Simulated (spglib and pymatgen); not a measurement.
```cif
data_Co4Dy4Sn8
_chemical_formula_sum 'Dy4 Co4 Sn8'
_space_group_name_H-M_alt 'Cmcm'
_space_group_IT_number 63
_space_group_name_Hall '-C 2c 2'
_cell_length_a 4.34617
_cell_length_b 18.55585
_cell_length_c 4.42680
_cell_angle_alpha 90.000
_cell_angle_beta 90.000
_cell_angle_gamma 90.000
loop_
_space_group_symop_operation_xyz
  'x, y, z'
  '-x, -y, -z'
  '-x, -y, z+1/2'
  'x, y, -z+1/2'
  'x, -y, -z'
  '-x, y, z'
  '-x, y, -z+1/2'
  'x, -y, z+1/2'
  'x+1/2, y+1/2, z'
  '-x+1/2, -y+1/2, -z'
  '-x+1/2, -y+1/2, z+1/2'
  'x+1/2, y+1/2, -z+1/2'
  'x+1/2, -y+1/2, -z'
  '-x+1/2, y+1/2, z'
  '-x+1/2, y+1/2, -z+1/2'
  'x+1/2, -y+1/2, z+1/2'
loop_
_atom_site_label
_atom_site_type_symbol
_atom_site_symmetry_multiplicity
_atom_site_Wyckoff_symbol
_atom_site_fract_x
_atom_site_fract_y
_atom_site_fract_z
_atom_site_occupancy
Dy1 Dy 4 c 0.00000 0.11573 0.25000 1
Co1 Co 4 c 0.00000 0.32168 0.25000 1
Sn1 Sn 4 c 0.00000 0.74883 0.25000 1
Sn2 Sn 4 c 0.00000 0.45208 0.25000 1
```

Question: How many optical modes are there at Γ, of which symmetry, and which show in IR and Raman spectra?

Answer: Point group mmm, 8 atoms in the primitive cell, 24 modes. Γ = 4Ag + 4B1g + 4B3g + 4B1u + 4B2u + 4B3u. Acoustic: B1u + B2u + B3u. IR active: 3B1u + 3B2u + 3B3u. Raman active: 4Ag + 4B1g + 4B3g. Silent: none. (Labels as in phonopy's character tables, standard setting.)

Coordinates from mp-20579 of the Materials Project (computed, not measured). By spglib and pymatgen, symprec 0.01 Å.
